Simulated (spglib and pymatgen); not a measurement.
Film: ScAgSe2, P2₁2₁2₁ (No. 19), a = 3.9957 Å, b = 6.7815 Å, c = 13.2176 Å, α = β = γ = 90.00°.

Substrate: TiO2, P4₂/mnm (No. 136), a = b = 4.5998 Å, c = 2.9592 Å, α = β = γ = 90.00°; face (110).

**Question.** Find a small coincidence cell for low-index faces of ScAgSe2 on TiO2 (110), and its misfit.

**Answer.** Several could match; the one computed here: lattice matching after Zur and McGill, cells up to 250 Å², about 3 % in length and 1 % in angle, strain as put on the film; geometry alone, chemistry at the interface ignored.

```json
[
 {"film face": "(100)", "film meshes": "none", "substrate meshes": "–", "area (Å²)": "–", "side 1 (Å)": "–", "side 2 (Å)": "–", "angle (°)": "–", "strain 1 (%)": "–", "strain 2 (%)": "–"},
 {"film face": "(010)", "film meshes": "3", "substrate meshes": "8", "area (Å²)": "154.0", "side 1 (Å)": "11.84", "side 2 (Å)": "13.01", "angle (°)": "90.0", "strain 1 (%)": "-1.3", "strain 2 (%)": "-1.6"},
 {"film face": "(001)", "film meshes": "none", "substrate meshes": "–", "area (Å²)": "–", "side 1 (Å)": "–", "side 2 (Å)": "–", "angle (°)": "–", "strain 1 (%)": "–", "strain 2 (%)": "–"},
 {"film face": "(110)", "film meshes": "none", "substrate meshes": "–", "area (Å²)": "–", "side 1 (Å)": "–", "side 2 (Å)": "–", "angle (°)": "–", "strain 1 (%)": "–", "strain 2 (%)": "–"}
]
```

TiO2: The structure is the DFT-relaxed one (GGA, GGA+U or r2SCAN) of Materials Project entry mp-2657.

Coordinates from mp-1105973 of the Materials Project (computed, not measured). Analysis: spglib and pymatgen, 0.01 Å.
